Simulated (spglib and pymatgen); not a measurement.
Space group P2₁/c (No. 14); a = 5.9458 Å, b = 8.5189 Å, c = 10.0541 Å, α = γ = 90.00°, β = 126.12°

| atom | site | symmetry | x | y | z |
|---|---|---|---|---|---|
| Cu | 4e | 1 | 0.2488 | 0.5029 | 0.0002 |
| Cu | 4e | 1 | 0.1265 | 0.8740 | 0.1385 |
| H | 4e | 1 | 0.5691 | 0.2933 | 0.0799 |
| P | 4e | 1 | 0.2370 | 0.2515 | 0.2315 |
| O | 4e | 1 | 0.1339 | 0.4109 | 0.1331 |
| O | 4e | 1 | 0.5571 | 0.2475 | 0.3495 |
| O | 4e | 1 | 0.1302 | 0.1164 | 0.1019 |
| O | 4e | 1 | 0.6216 | 0.4004 | 0.1254 |
| O | 4e | 1 | 0.1157 | 0.2325 | 0.3307 |

Task: What layers does a cut along (100) meet, and what is the surface unit cell?

Result: Surface mesh 8.519 Å × 10.054 Å, angle 90.0°, area 85.65 Å². The stacking repeats (up to a lateral shift) every 4.803 Å. Layers (atoms within 0.1 Å grouped), per mesh:

| layer | height (Å) | atoms | gap to next (Å) |
|---|---|---|---|
| 1 | 0.05 | O6 Cu2 | 0.56 |
| 2 | 0.61 | P2 Cu2 | 0.65 |
| 3 | 1.26 | O2 | 0.28 |
| 4 | 1.54 | H2 O2 | 0.61 |
| 5 | 2.15 | O2 H2 | 0.28 |
| 6 | 2.43 | O2 | 0.65 |
| 7 | 3.08 | Cu2 P2 | 0.56 |
| 8 | 3.64 | O6 Cu2 | 1.22 |

Coordinates from mp-1200251 of the Materials Project (computed, not measured). Analysis: spglib and pymatgen, 0.01 Å.
